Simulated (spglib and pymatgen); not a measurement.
## PrMnO3 in Pnma

Space group Pnma (No. 62); a = 5.5753 Å, b = 7.7825 Å, c = 5.4793 Å, α = β = γ = 90.00°

```json
[
 {"atom": "Pr", "site": "4c", "symmetry": ".m.", "x": "0.0444", "y": "0.2500", "z": "0.9901"},
 {"atom": "Mn", "site": "4b", "symmetry": "-1", "x": "0.0000", "y": "0.0000", "z": "0.5000"},
 {"atom": "O", "site": "8d", "symmetry": "1", "x": "0.2101", "y": "0.5412", "z": "0.2157"},
 {"atom": "O", "site": "4c", "symmetry": ".m.", "x": "0.4843", "y": "0.2500", "z": "0.0766"}
]
```

**Question.** Decompose the zone-centre vibrations into irreducible representations and say which are IR or Raman active.

**Answer.** Point group mmm, 20 atoms in the primitive cell, 60 modes. Γ = 7Ag + 5B1g + 7B2g + 5B3g + 8Au + 10B1u + 8B2u + 10B3u. Acoustic: B1u + B2u + B3u. IR active: 9B1u + 7B2u + 9B3u. Raman active: 7Ag + 5B1g + 7B2g + 5B3g. Silent: 8Au. (Labels as in phonopy's character tables, standard setting.)

**Question.** Which tensor components does the point group allow?

**Answer.** 
```
Quantity                                                                                Value
------------------------  -------------------------------------------------------------------
Point group                                                                               mmm
Centre of inversion                                                                       yes
Chiral (Sohncke) group                                                                     no
Spontaneous polarisation                                                            forbidden
Dielectric tensor                                       3 independent; non-zero ε11, ε22, ε33
Piezoelectric tensor                                                                 all zero
Elastic tensor            9 independent; non-zero C11, C12, C13, C22, C23, C33, C44, C55, C66
```

(Cartesian frame: a along x, b in the xy plane; Voigt indices.)

Coordinates from mp-22564 of the Materials Project (computed, not measured). Worked out with spglib and pymatgen to 0.01 Å.
